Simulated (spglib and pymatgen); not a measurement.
Space group P2₁/m (No. 11); a = 4.3076 Å, b = 3.6589 Å, c = 5.9957 Å, α = 90.00°, β = 109.03°, γ = 90.00°

```
atom  site  symmetry       x       y       z
----  ----  --------  ------  ------  ------
Tb      2e         m  0.1662  0.2500  0.8104
H       2e         m  0.5172  0.2500  0.4200
O       2e         m  0.2654  0.7500  0.0491
O       2e         m  0.7482  0.2500  0.4382
```

How many optical modes are there at Γ, of which symmetry, and which show in IR and Raman spectra?

Point group 2/m, 8 atoms in the primitive cell, 24 modes. Γ = 8Ag + 4Bg + 4Au + 8Bu. Acoustic: Au + 2Bu. IR active: 3Au + 6Bu. Raman active: 8Ag + 4Bg. Silent: none. (Labels as in phonopy's character tables, standard setting.)

Which tensor components does the point group allow?


```
Property                                                                                                     Value
------------------------  ----------------------------------------------------------------------------------------
Point group                                                                                                    2/m
Centre of inversion                                                                                            yes
Chiral (Sohncke) group                                                                                          no
Spontaneous polarisation                                                                                 forbidden
Dielectric tensor                                                       4 independent; non-zero ε11, ε22, ε33, ε13
Piezoelectric tensor                                                                                      all zero
Elastic tensor            13 independent; non-zero C11, C12, C13, C15, C22, C23, C25, C33, C35, C44, C46, C55, C66
```

(Cartesian frame: b along y, a along x; Voigt indices.)

The structure is the DFT-relaxed one (GGA, GGA+U or r2SCAN) of Materials Project entry mp-1079758. Worked out with spglib and pymatgen to 0.01 Å.
